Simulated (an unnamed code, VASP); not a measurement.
# AlSiGeN: VASP beside the unnamed code, part 2 of 2

Wanted: the spread between two codes on one cell, functional and k mesh. The cell is invented: As first built, before any earlier steps moved the atoms: it takes the AlSiCN structure with some of its atoms replaced by other elements, volume scaled by an estimate. It may not be a known or stable phase. The cell comes out of the VASP series on this material, whose earlier steps may have relaxed, scaled or displaced it; both programs get it as it stands.

VASP 6.6.1 and the unnamed code.

So far: Starting point; VASP: relaxation of cell and atoms, PBEsol with D4.

## Step 3: unnamed code: relaxation of cell and atoms, PBEsol with D4

Level of this step: the unnamed code beside VASP: Kohn-Sham DFT, plane waves, PBEsol with D4 (unnamed code).

The unnamed code runs on its default PAW (the set named soft_2) files.

The same cell, functional, mesh and smearing now go to the unnamed code, which takes its cutoff from its data sets.

Input file input.yaml:

```yaml
crystal:
  lattice:
    - [3.4918172154, -3.36e-08, 0.0]
    - [-1.7459091714, 3.0240022483, 0.0]
    - [0.0, 0.0, 5.7636705049]
  atoms:
    - { symbol: Ge, position: [0.66666667, 0.33333333, 0.1247280937] }
    - { symbol: Si, position: [0.0, 0.0, 0.9435886553] }
    - { symbol: Al, position: [0.66666667, 0.33333333, 0.5525115429] }
    - { symbol: "N", position: [0.0, 0.0, 0.629171708] }
hamiltonian:
  xc: pbesol
  pseudopotentials: { kind: paw }
  dispersion: d4
kpoints:
  mp_grid: { grid: [7, 7, 4] }
scf:
  occupations: { method: gaussian, width: 0.05 }
relax:
  f_tol: 0.01
  max_steps: 60
  cell: { stress_tol: 0.05 }
output:
  forces: true
  stress: true
```

Started as:

```console
> dft run input.yaml --threads 4 --pin off --max-ram 9216MiB --backend cpu --events-out ev --progress --plain --runs-dir out
```

Numbers of over 12 decimals in the logs are rounded to 6 here.

The log of the run:

```text
Warning: the atoms were moved onto the symmetric positions of the space group found under crystal.symmetry.tolerance 1.0e-5 (fractional; no operation is sought that the atoms, as they stand in a round, miss by more than twice it, and no atom is moved by as much as it), and the run uses the moved positions. Before a round's move an operation carried an atom to 1.75e-8 Å from where it should land, the largest such dist [...]
Engine: dft, aarch64-unknown-linux-gnu
Pseudopotentials: kind: paw
Pseudopotential: Ge, paw, valence charge 14, recommended cutoff 420 eV (normal), Ge.paw
Pseudopotential: Si, paw, valence charge 4, recommended cutoff 420 eV (normal), Si.paw
Pseudopotential: Al, paw, valence charge 3, recommended cutoff 420 eV (normal), Al.paw
Pseudopotential: N, paw, valence charge 5, recommended cutoff 420 eV (normal), N.paw
Functional definition: PBEsol
  exchange = pbesol_x
  correlation = pbesol_c
Crystal: 4 atoms, lattice volume = 60.860 Å³
Basis set: ecut = 420 eV, 1189 PW (Γ), exchange–correlation on 48×48×80 points (8 copies of the dense FFT grid, shifted against one another)
Bands: 17, of which v1, the nominal top of the filled ones, is band 13 counted from 1 (12 counted from 0)
Symmetry: 6 space group operations
Space group: P3m1 (ITA 156), of the structure as read, at distance tolerance 3.9e-5 Å
k-points: 28 of 196 (time reversal used)
Non-local potential: Ge, projectors of the file, l = 0: 2, l = 1: 2, l = 2: 3, l = 3: 1
Non-local potential: Si, projectors of the file, l = 0: 2, l = 1: 2, l = 2: 2
Non-local potential: Al, projectors of the file, l = 0: 2, l = 1: 2, l = 2: 1
Non-local potential: N, projectors of the file, l = 0: 2, l = 1: 2, l = 2: 1
PAW form: soft (Blöchl's): semilocal exchange-correlation on the pseudo side does not see the compensation charge
PAW frozen core: Ge, regenerated for the run's functional, and the local potential with it (the file was generated under x = pbe(κ = 0.804, μ = 0.219515), c = pbe(β = 0.066725))
PAW frozen core: Si, regenerated for the run's functional, and the local potential with it (the file was generated under x = pbe(κ = 0.804, μ = 0.219515), c = pbe(β = 0.066725))
PAW frozen core: Al, regenerated for the run's functional, and the local potential with it (the file was generated under x = pbe(κ = 0.804, μ = 0.219515), c = pbe(β = 0.066725))
PAW frozen core: N, regenerated for the run's functional, and the local potential with it (the file was generated under x = pbe(κ = 0.804, μ = 0.219515), c = pbe(β = 0.066725))
PAW one-centre angular grid: Ge, 590 points (default); XC on 64 Gauss nodes
PAW one-centre angular grid: Si, 110 points (default); XC on 64 Gauss nodes
PAW one-centre angular grid: Al, 110 points (default); XC on 64 Gauss nodes
PAW one-centre angular grid: N, 110 points (default); XC on 64 Gauss nodes
Initial density: superposition of atomic densities (neutral atoms: chi_scale 0, normalization atom), corrected by the library's trained network
Initial wavefunctions: pseudopotential atomic-orbital guess
Functional: x = pbesol(κ = 0.804, μ = 0.123457), c = pbesol(β = 0.046)
SCF iter   1: F=—  HF=-5779.880927 eV  |F-HF|=—  |Δ(HF+E_count)|=         —  Δρ=5.51e-3  dr2=2.23e-2  ethr=1.77e-3  ⟨swp⟩=5.9  Hψ=2643  notcnv=0
preconditioner: auto → Resta (q_TF=auto, 2.368 Å⁻¹)  ε∞=4.7  [insulator: Δε(μ)=0.271 eV  Ē_g=9.920 eV  σ=0.050 eV  W_gap=0.84  n_scr=22 (ndim 8)  ℏωp=19.0 eV  f_vac=0.000  D(μ)=0.45/eV (n_scr^D=2)  ε∞_Penn≈4.7]
SCF iter   2: F=—  HF=-5779.875726 eV  |F-HF|=—  |Δ(HF+E_count)|=   5.20e-3  Δρ=1.91e-3  dr2=1.92e-3  ethr=8.59e-5  ⟨swp⟩=2.2  Hψ=942  notcnv=0
SCF iter   3: F=—  HF=-5779.875530 eV  |F-HF|=—  |Δ(HF+E_count)|=   1.96e-4  Δρ=9.61e-4  dr2=5.93e-4  ethr=7.39e-6  ⟨swp⟩=2.4  Hψ=662  notcnv=0
SCF iter   4: F=—  HF=-5779.875540 eV  |F-HF|=—  |Δ(HF+E_count)|=   1.02e-5  Δρ=3.32e-4  dr2=6.08e-5  ethr=2.28e-6  ⟨swp⟩=2.5  Hψ=626  notcnv=0
SCF iter   5: F=—  HF=-5779.875468 eV  |F-HF|=—  |Δ(HF+E_count)|=   7.23e-5  Δρ=8.28e-5  dr2=4.96e-6  ethr=2.34e-7  ⟨swp⟩=2.1  Hψ=818  notcnv=0  defer=1
SCF iter   6: F=—  HF=-5779.875469 eV  |F-HF|=—  |Δ(HF+E_count)|=   1.53e-6  Δρ=2.12e-5  dr2=3.75e-7  ethr=1.91e-8  ⟨swp⟩=2.9  Hψ=855  notcnv=0  defer=1
SCF iter   7: F=-5779.875469 eV  HF=-5779.875469 eV  |F-HF|=2.96e-9  |Δ(HF+E_count)|=   9.24e-8  Δρ=5.11e-6  dr2=2.19e-8  ethr=3.85e-10  ⟨swp⟩=4.0  Hψ=1503  notcnv=0
SCF 1 converged in 7 iterations: F = -5779.875469 eV  dr2 = 2.19e-8
  greatest PAW one-centre occupation: 0.998 electrons in one spin orbital (limit 2), on the Ge atom at site 0 (counted from 0), in its partial waves of l = 2
relax step   1: F+E_penalty+E_count = -5779.87546917 eV  Δ(F+E_penalty+E_count) = +0.000e0 eV  max|allowed force component| = 1.280e-1 eV/Å  Δτ_max = 0.0000 Å  P = +0.552 GPa  Ω = 60.860 Å³  (7 SCF iters, dr2 threshold 1.00e-7 eV, accepted)
[...]
relax step   2: F+E_penalty+E_count = -5779.87611899 eV  Δ(F+E_penalty+E_count) = -6.498e-4 eV  max|allowed force component| = 2.040e-2 eV/Å  Δτ_max = 0.0043 Å  P = +0.100 GPa  Ω = 61.063 Å³  energy of the carried Pulay correction = -2.276e-4 eV  (5 SCF iters, dr2 threshold 4.00e-7 eV, accepted)
[...]
relax step   3: F+E_penalty+E_count = -5779.87610616 eV  Δ(F+E_penalty+E_count) = +1.283e-5 eV  max|allowed force component| = 7.728e-3 eV/Å  Δτ_max = 0.0008 Å  P = +0.007 GPa  Ω = 61.109 Å³  energy of the carried Pulay correction = -2.787e-4 eV  (4 SCF iters, dr2 threshold 6.40e-8 eV, accepted)
[...]
relax step   4: F+E_penalty+E_count = -5779.87640318 eV  Δ(F+E_penalty+E_count) = -2.970e-4 eV  max|allowed force component| = 7.683e-3 eV/Å  Δτ_max = 0.0000 Å  P = +0.015 GPa  Ω = 61.109 Å³  stress off target by 3.27e-2 GPa  SCF on the basis re-selected at this cell (its energy is not comparable with the rows above)  (6 SCF iters)
basis re-selected at this cell: Δ(F+E_penalty+E_count) = -2.970e-4 eV, ΔP = +0.007 GPa vs the last step (what re-selecting the basis moved, of the pressure what is left beyond the Pulay correction that the steps carried, after the strain that the cell walked since its last selection, with what the two solves' SCF thresholds leave and, on support functions, any second-order correction that the steps lacked; it is no m [...]
SCF converged after 6 iterations
Free energy (F): -5779.876403 eV
Harris-Foulkes:  -5779.876403 eV  (|F-HF|=3.00e-11)
Internal energy: -5779.875862 eV  (E = F + TS)
E sigma→0 (E₀):  -5779.876132 eV
Entropy (-TS):   -0.000541 eV (-0.135 meV/atom)
Fermi energy:    9.278303 eV
--- Per-component energies (eV) ---
  E_band       = -116.918406
  E_kinetic    = 309.775230
  E_local      = -2955.204855  (includes V_loc(G=0)·N_el)
  E_nonlocal   = 502.290026
  E_hartree    = 1292.385456
  E_xc         = -230.903407
  E_vxc        = -219.831920  (∫ρ·V_xc dr)
  E_paw        = -3055.040919  (= ΣΔE_a)
  E_vpaw       = -338.718064  (= ΣTr[D̂ρ^β])
  E_aug_tail   = 0.000356  (compensation charges beyond the density's cutoff)
  E_ewald      = -1643.446322
  E_disp       = -0.728163  (pairwise vdW)
  E_core_change = 0.996735  (= ΣΔE_core)
  E_smearing   = -0.000541  (= −TS)
  E_closure    = -0.000000  (closes the sum)
  Σ components = -5779.876403   (vs F -5779.876403, Δ=0.00e0)
--- Forces (eV/Å), atoms counted from 1 ---
  atom   1  Ge     0.00000000    -0.00000000     0.00042658
  atom   2  Si     0.00000000     0.00000000    -0.00660857
  atom   3  Al    -0.00000000    -0.00000000    -0.00150252
  atom   4  N     -0.00000000     0.00000000     0.00768289
  max |Σ_I F_I| component: 1.62e-6 eV/Å
--- Stress (GPa, compression-positive) ---
        0.032661       0.000000      -0.000000
        0.000000       0.032661       0.000000
       -0.000000       0.000000      -0.021746
  P = ⅓ Tr σ = 0.0145 GPa (0.145 kbar)
--- Relaxed structure (3 steps of the walk, 3 accepted, 1 SCFs on fresh bases) ---
  F+E_penalty+E_count = -5779.87640318 eV   max|allowed force component| = 7.683e-3 eV/Å   (the final SCF, on the basis selected at the relaxed cell)
  cell:  # Å, volume = 61.1090 Å³
    - [3.493659, 3.088151749720652e-7, 4.1987980543009083e-19]
    - [-1.746830, 3.025597, 0]
    - [6.9306285612099855e-19, 3.5895335028902407e-19, 5.781142]
  atoms:
    - { symbol: Ge, position: [0.666667, 0.333333, 0.124916] }
    - { symbol: Si, position: [-9.308394781541466e-18, -1.8531985107011594e-17, 0.942787] }
    - { symbol: Al, position: [0.666667, 0.333333, 0.552860] }
    - { symbol: N, position: [-9.233184808482145e-18, -1.849438010475251e-17, 0.629436] }
```

The job ended after 3.4 s (4 threads of Arm Neoverse V2, shared host; peak memory 0.39 GiB; 11 s of CPU time).

## Step 4: Side by side

Known differences besides the PAW data sets themselves: both relaxations stop at a tolerance, which leaves soft axes loose, and VASP keeps its plane-wave basis; the cutoff is 420 eV in the unnamed code and 520 eV in VASP; the unnamed code makes its cores anew for this functional, VASP keeps those of its PBE data sets; VASP leaves aspherical gradient terms in its spheres out (LASPH is not set), the unnamed code keeps them; the unnamed code adds a Pulay correction to the stress that steers its cell, VASP none. Total energies have different zeros and are not compared.

Both answers:

| quantity | unnamed code | VASP | difference |
| --- | --- | --- | --- |
| volume (Å³) | 61.11 | 61.10 | +0.02 % |
| edge a after relaxation, in the typed setting (Å) | 3.494 | 3.494 | +0.00 % |
| edge c after relaxation, in the typed setting (Å) | 5.781 | 5.780 | +0.02 % |

The walks stopped with 0.01 GPa left in the unnamed code and 0.02 GPa in VASP; each walk ends within a tolerance, so the volume difference is uncertain by about these residues over the bulk modulus, most in soft cells.

## Step 5: What came out

```yaml
difference_in_volume_relaxation_of_cell_and_atoms_pbesol_with_d4: 0.022 %
```

**Reading.** The difference in volume is 0.022 % (relaxation of cell and atoms, PBEsol with D4), within the 1.2 % picked in this series as the mark of a large difference, as far as the stopping tolerances let one tell. How closely two codes agree says nothing of how well the functional describes the real material.

[Lines on the potential files, build, host, timing and source positions are cut from VASP's logs without a mark.]

[Logs are printed without paths, hosts, clocks, repeated set-up lines and the standing remarks that a program may print on its own settings, such as how far it seeks lower states.]

[Hosts, paths, dates, database ids (printed as entryN), source tags and the programs' standing remarks are cut or masked in the printed files.]
